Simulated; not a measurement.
Output of an unnamed-code run (abridged):

```
WARN basis.ecutwfc = 420 eV, the default
WARN dft: RAYON_NUM_THREADS=1 ignored (pool sized by the plan → 1); use --threads N
scf.n_bands auto-derived: 72 (N_el = 118.0; filled up to band 59; 71 by the electrons, moments and atoms)
Pseudopotentials: kind: paw
Pseudopotential: Lu, paw, valence charge 25
Pseudopotential: Ir, paw, valence charge 17
Crystal: 6 atoms, lattice volume = 100.400 Å³
Basis set: ecut = 420 eV, 1917 PW (Γ), exchange–correlation on 72×72×72 points (8 copies of the dense FFT grid, shifted against one another)
Bands: 72, of which v1, the nominal top of the filled ones, is band 59 counted from 1 (58 counted from 0)
Symmetry: 48 space group operations
Space group: Fd-3m (ITA 227), of the structure as read, at distance tolerance 4.6e-5 Å
k-points: 16 of 216
PAW frozen core: Lu, regenerated for the run's functional, and the local potential with it
PAW frozen core: Ir, regenerated for the run's functional, and the local potential with it
Initial density: superposition of atomic densities (chi_scale 0.1, normalization cell, long waves kept (reshape's long-wave potential 0.00 eV rms))
Initial wavefunctions: pseudopotential atomic-orbital guess
Eigensolver: davidson
Functional: x = pbesol(κ = 0.804, μ = 0.12345679012345678), c = pbesol(β = 0.046)
SCF iter   1: F=—  HF=-76444.273345 eV  |F-HF|=—  |Δ(HF+E_count)|=         —  Δρ=2.09e-1  dr2=1.11e2  ethr=3.10e-3  ⟨swp⟩=5.0  Hψ=4730  notcnv=0
all-band conjugate gradients solve this SCF's bands
preconditioner: auto → Kerker (q_TF=auto, 2.803 Å⁻¹)
SCF iter   2: F=—  HF=-76434.767931 eV  |F-HF|=—  |Δ(HF+E_count)|=    9.51e0  Δρ=1.01e-1  dr2=2.85e1  ethr=3.10e-3  ⟨swp⟩=4.4  Hψ=3136  notcnv=0
SCF iter   3: F=—  HF=-76432.959580 eV  |F-HF|=—  |Δ(HF+E_count)|=    1.81e0  Δρ=4.24e-2  dr2=3.31e0  ethr=3.10e-3  ⟨swp⟩=4.1  Hψ=3073  notcnv=0
SCF iter   4: F=—  HF=-76430.846074 eV  |F-HF|=—  |Δ(HF+E_count)|=    2.11e0  Δρ=2.02e-2  dr2=7.10e-1  ethr=2.81e-3  ⟨swp⟩=4.2  Hψ=3699  notcnv=0  defer=11
SCF iter   5: F=—  HF=-76430.749228 eV  |F-HF|=—  |Δ(HF+E_count)|=   9.68e-2  Δρ=9.96e-3  dr2=8.72e-2  ethr=6.02e-4  ⟨swp⟩=4.2  Hψ=3513  notcnv=0  defer=11
SCF iter   6: F=—  HF=-76430.731180 eV  |F-HF|=—  |Δ(HF+E_count)|=   1.80e-2  Δρ=2.33e-3  dr2=3.38e-3  ethr=7.39e-5  ⟨swp⟩=2.2  Hψ=2161  notcnv=0  defer=11
SCF iter   7: F=—  HF=-76430.726431 eV  |F-HF|=—  |Δ(HF+E_count)|=   4.75e-3  Δρ=4.62e-4  dr2=2.12e-4  ethr=2.86e-6  ⟨swp⟩=3.1  Hψ=2734  notcnv=0  defer=11
SCF iter   8: F=—  HF=-76430.726431 eV  |F-HF|=—  |Δ(HF+E_count)|=   1.30e-7  Δρ=1.91e-4  dr2=1.93e-5  ethr=1.80e-7  ⟨swp⟩=3.0  Hψ=2783  notcnv=0  defer=11
SCF iter   9: F=—  HF=-76430.726431 eV  |F-HF|=—  |Δ(HF+E_count)|=   1.16e-7  Δρ=7.53e-5  dr2=3.99e-6  ethr=1.63e-8  ⟨swp⟩=2.4  Hψ=2172  notcnv=0  defer=11
SCF iter  10: F=—  HF=-76430.726430 eV  |F-HF|=—  |Δ(HF+E_count)|=   7.84e-7  Δρ=1.12e-5  dr2=2.10e-7  ethr=3.38e-9  ⟨swp⟩=3.4  Hψ=2450  notcnv=0  defer=11
SCF iter  11: F=-76430.726430 eV  HF=-76430.726430 eV  |F-HF|=2.41e-8  |Δ(HF+E_count)|=   3.14e-8  Δρ=4.01e-6  dr2=1.70e-8  ethr=8.47e-11  ⟨swp⟩=14.6  Hψ=7791  notcnv=0
SCF 1 converged in 11 iterations: F = -76430.726430 eV  dr2 = 1.70e-8
SCF converged after 11 iterations
Free energy (F): -76430.726430 eV
Harris-Foulkes:  -76430.726430 eV  (|F-HF|=2.41e-8)
Internal energy: -76430.467566 eV  (E = F + TS)
E sigma→0 (E₀):  -76430.596998 eV
Entropy (-TS):   -0.258864 eV (-43.144 meV/atom)
Fermi energy:    22.276252 eV
--- Per-component energies (eV) ---
  E_band       = -99.458395
  E_kinetic    = 3011.065669
  E_local      = -16632.621280  (includes V_loc(G=0)·N_el)
  E_nonlocal   = 2142.509002
  E_hartree    = 6749.725244
  E_xc         = -1335.260290
  E_vxc        = -1538.309396  (∫ρ·V_xc dr)
  E_paw        = -51121.210747  (= ΣΔE_a)
  E_vpaw       = -581.546342  (= ΣTr[D̂ρ^β])
  E_aug_tail   = 0.001444  (compensation charges beyond the density's cutoff)
  E_ewald      = -19248.121767
  E_core_change = 3.445162  (= ΣΔE_core)
  E_smearing   = -0.258864  (= −TS)
  E_closure    = -0.000000  (closes the sum)
  Σ components = -76430.726430   (vs F -76430.726430, Δ=0.00e0)
--- Forces (eV/Å), atoms counted from 1 ---
  atom   1  Lu     0.00000000     0.00000000     0.00000000
   [... zero for the other atoms too ...]
  max |Σ_I F_I| component: 2.20e-17 eV/Å
--- Stress (GPa, compression-positive) ---
        4.921431      -0.000000      -0.000000
        0.000000       4.921431      -0.000000
       -0.000000       0.000000       4.921431
  P = ⅓ Tr σ = 4.9214 GPa (49.214 kbar)
  The stress holds the Pulay correction. Without it, at fixed plane waves, as pw.x and ABINIT print it: P = 4.8318 GPa
--- Band table (eV; the first three rows and the last of 16) ---
  k-point 0: bands = ["-69.9713", "-69.8947", "-69.8947", "-69.8947", "-33.4742", "-33.4172", "-27.5661", "-26.9860", "-26.9860", "-26.9860", "-26.7783", "-26.7783", "-26.4513", "-26.4513", "-26.4513", "-26.4341", "-26.4341", "-26.4341", "-4.3335", [...]
  k-point 1: bands = ["-69.9675", "-69.8985", "-69.8947", "-69.8947", "-33.4716", "-33.4200", "-27.5254", "-26.9791", "-26.9682", "-26.9682", "-26.7683", "-26.7683", "-26.5037", "-26.4711", "-26.4711", "-26.4438", "-26.4438", "-26.4340", "-4.3392", [...]
  k-point 2: bands = ["-69.9584", "-69.9077", "-69.8947", "-69.8947", "-33.4651", "-33.4269", "-27.4333", "-26.9527", "-26.9330", "-26.9330", "-26.7284", "-26.7284", "-26.6318", "-26.5476", "-26.5476", "-26.4455", "-26.4455", "-26.4340", "-4.3496", [...]
  k-point 15: bands = ["-69.9331", "-69.9331", "-69.8947", "-69.8947", "-33.4462", "-33.4462", "-27.1724", "-27.1724", "-26.8138", "-26.8138", "-26.7117", "-26.7117", "-26.6619", "-26.6619", "-26.5558", "-26.5558", "-26.4742", "-26.4742", "-4.3934", [...]
```

The structure:

```xyz
6
Lattice="0.0000 3.6889 3.6889 3.6889 0.0000 3.6889 3.6889 3.6889 0.0000" Properties=species:S:1:pos:R:3 pbc="T T T"
Lu     5.5334     5.5334     5.5334
Lu     3.6889     3.6889     3.6889
Ir     2.7667     0.9222     2.7667
Ir     0.9222     0.9222     0.9222
Ir     0.9222     2.7667     2.7667
Ir     2.7667     2.7667     0.9222
```

Task: Reconstruct the input of this run.

Result: Other spellings and defaults could give the same log, and not every line can be read from it. The input that was run (DFT, PBEsol, plane waves, PAW files made with PBE):

Input for a build of the unnamed code from before 0.2:
```yaml
crystal:
  lattice:
    - [0.00000000, 3.68893600, 3.68893600]
    - [3.68893600, 0.00000000, 3.68893600]
    - [3.68893600, 3.68893600, 0.00000000]
  atoms:
    - { symbol: Lu, position_ang: [5.53340400, 5.53340400, 5.53340400] }
    - { symbol: Lu, position_ang: [3.68893600, 3.68893600, 3.68893600] }
    - { symbol: Ir, position_ang: [2.76670200, 0.92223400, 2.76670200] }
    - { symbol: Ir, position_ang: [0.92223400, 0.92223400, 0.92223400] }
    - { symbol: Ir, position_ang: [0.92223400, 2.76670200, 2.76670200] }
    - { symbol: Ir, position_ang: [2.76670200, 2.76670200, 0.92223400] }
kpoints:
  mp_grid:
    grid: [6, 6, 6]
hamiltonian:
  xc: pbesol
  pseudopotentials:
    paw: { folder: ./paw }
    kind: paw
scf:
  occupations:
    method: fermi_dirac
    width: 0.136
output:
  forces: true
  eigenvalues: true
  stress: true
```

The starting cell comes from a database of computed structures (which also holds hypothetical and non-ambient phases and stackings), without a prior relaxation at this level. Its lattice was rescaled by a random factor within 2.5 % of one. Spin-orbit coupling is off. Spin polarisation is off. With a pressure of about 5 GPa the cell is away from its equilibrium volume at this level. The unnamed code's pressure includes its estimate of the finite-basis (Pulay) stress.

The unnamed code is an electronic-structure program.
